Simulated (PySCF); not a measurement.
C4H5BO2, SMILES C=CB1OCC1=O. Atoms are numbered in the order given.

```xyz
12

C     -0.5176     2.5566     0.0000
C      0.6076     1.8016     0.0000
B      0.4807     0.2707     0.0000
O      1.4693    -0.6959     0.0000
C      0.5553    -1.8463     0.0000
C     -0.6743    -0.8821     0.0000
O     -1.8674    -1.0836     0.0000
H     -1.5150     2.0831     0.0000
H     -0.4971     3.6600     0.0000
H      1.5928     2.3024     0.0000
H      0.6872    -2.4711    -0.9096
H      0.6872    -2.4711     0.9096
```

Geometry: PBE-D3(BJ)/def2-SVP. This is a generated structure with no PubChem entry under its InChIKey; it may be hypothetical. The values are those of a single conformer.

Calculation: TDA-M06-2X/def2-SVPD (PySCF 2.14.0).

Vertical excitations.  State labels are in the subgroup Cs.

```tsv
state	symmetry	energy (eV)	λ (nm)	f	main pairs
S1	A"	2.78	446	0.000	HOMO→LUMO 81 %, HOMO→LUMO+1 15 %
S2	A"	5.33	233	0.001	HOMO→LUMO+1 65 %, HOMO→LUMO 15 %, HOMO−3→LUMO 12 %
S3	A'	5.93	209	0.255	HOMO−1→LUMO 93 %
S4	A"	6.41	193	0.001	HOMO−3→LUMO 53 %, HOMO−4→LUMO 31 %, HOMO→LUMO+1 8 %
S5	A"	6.71	185	0.001	HOMO−4→LUMO 59 %, HOMO−3→LUMO 25 %
S6	A'	6.78	183	0.005	HOMO→LUMO+2 82 %
S7	A'	6.97	178	0.020	HOMO−2→LUMO 82 %
S8	A'	7.29	170	0.018	HOMO→LUMO+4 36 %, HOMO→LUMO+3 28 %, HOMO→LUMO+7 13 %, HOMO→LUMO+2 6 %
S9	A"	7.52	165	0.000	HOMO−6→LUMO 39 %, HOMO−3→LUMO+1 27 %, HOMO−7→LUMO 11 %
S10	A'	7.74	160	0.234	HOMO→LUMO+3 33 %, HOMO−1→LUMO+1 28 %, HOMO→LUMO+4 22 %
T1	A"	2.25	550	0	HOMO→LUMO 79 %, HOMO→LUMO+1 17 %
T2	A'	3.94	315	0	HOMO−1→LUMO 71 %, HOMO−1→LUMO+1 25 %
T3	A"	5.13	242	0	HOMO→LUMO+1 55 %, HOMO−3→LUMO 19 %, HOMO→LUMO 16 %
T4	A'	5.52	225	0	HOMO−2→LUMO 67 %, HOMO−1→LUMO+1 14 %
```
Triplets are in the Tamm–Dancoff approximation.
